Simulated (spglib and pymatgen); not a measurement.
```cif
data_Li2Nd2O16W4
_chemical_formula_sum 'Li2 Nd2 W4 O16'
_space_group_name_H-M_alt 'P-1'
_space_group_IT_number 2
_space_group_name_Hall '-P 1'
_cell_length_a 7.22205
_cell_length_b 7.44933
_cell_length_c 7.53787
_cell_angle_alpha 113.761
_cell_angle_beta 115.544
_cell_angle_gamma 91.510
loop_
_space_group_symop_operation_xyz
  'x, y, z'
  '-x, -y, -z'
loop_
_atom_site_label
_atom_site_type_symbol
_atom_site_symmetry_multiplicity
_atom_site_Wyckoff_symbol
_atom_site_fract_x
_atom_site_fract_y
_atom_site_fract_z
_atom_site_occupancy
Li1 Li 2 i 0.25060 0.67650 0.00980 1
Nd1 Nd 2 i 0.18410 0.28750 0.46130 1
W1 W 2 i 0.26180 0.29310 0.02980 1
W2 W 2 i 0.64730 0.10450 0.28630 1
O1 O 2 i 0.18440 0.36460 0.80670 1
O2 O 2 i 0.44760 0.53750 0.25120 1
O3 O 2 i 0.86320 0.01070 0.19970 1
O4 O 2 i 0.70690 0.00910 0.48310 1
O5 O 2 i 0.17830 0.63890 0.56110 1
O6 O 2 i 0.48120 0.82770 0.00890 1
O7 O 2 i 0.04260 0.30430 0.09280 1
O8 O 2 i 0.38470 0.17180 0.26010 1
```

**Question.** Which lines does a powder of this crystal give with Cu Kα radiation (λ = 1.54184 Å)?

**Answer.** Simulated powder pattern, Cu Kα, λ = 1.54184 Å (kinematic, ideal powder, no thermal factors, no anomalous dispersion; the 30 strongest lines at most, above 1 %, up to 2θ = 90°):

| 2θ (°) | d (Å) | I/Imax (%) | hkl |
|---|---|---|---|
| 14.59 | 6.071 | 43 | (-1 0 1) |
| 14.63 | 6.056 | 43 | (0 -1 1) |
| 16.89 | 5.250 | 23 | (1 -1 0) |
| 17.42 | 5.091 | 84 | (1 1 -1) |
| 21.67 | 4.101 | 100 | (110) |
| 22.84 | 3.893 | 31 | (1 -1 1) |
| 23.96 | 3.714 | 43 | (1 1 -2) |
| 24.09 | 3.695 | 43 | (011) |
| 25.83 | 3.449 | 28 | (-1 0 2) |
| 26.21 | 3.401 | 36 | (0 -1 2) |
| 26.96 | 3.307 | 30 | (020) |
| 27.23 | 3.275 | 72 | (1 -2 0) |
| 28.19 | 3.166 | 21 | (2 -1 0) |
| 28.21 | 3.163 | 27 | (2 1 -1)+(1 -2 1) |
| 28.23 | 3.161 | 53 | (200) |
| 29.43 | 3.035 | 57 | (-2 0 2) |
| 29.50 | 3.028 | 70 | (0 -2 2) |
| 33.69 | 2.660 | 50 | (-1 1 2) |
| 34.16 | 2.625 | 32 | (2 -2 0) |
| 34.80 | 2.578 | 32 | (1 -1 2) |
| 35.26 | 2.545 | 38 | (2 2 -2) |
| 35.31 | 2.542 | 22 | (2 -1 1) |
| 39.03 | 2.308 | 31 | (-3 1 1) |
| 40.34 | 2.236 | 21 | (0 -2 3) |
| 46.81 | 1.941 | 33 | (130) |
| 48.41 | 1.880 | 20 | (310) |
| 50.38 | 1.811 | 17 | (1 1 -4) |
| 50.63 | 1.803 | 24 | (-4 0 2) |
| 51.03 | 1.790 | 18 | (1 4 -2) |
| 52.21 | 1.752 | 24 | (3 1 -4) |

Coordinates from mp-1211137 of the Materials Project (computed, not measured). By spglib and pymatgen, symprec 0.01 Å.
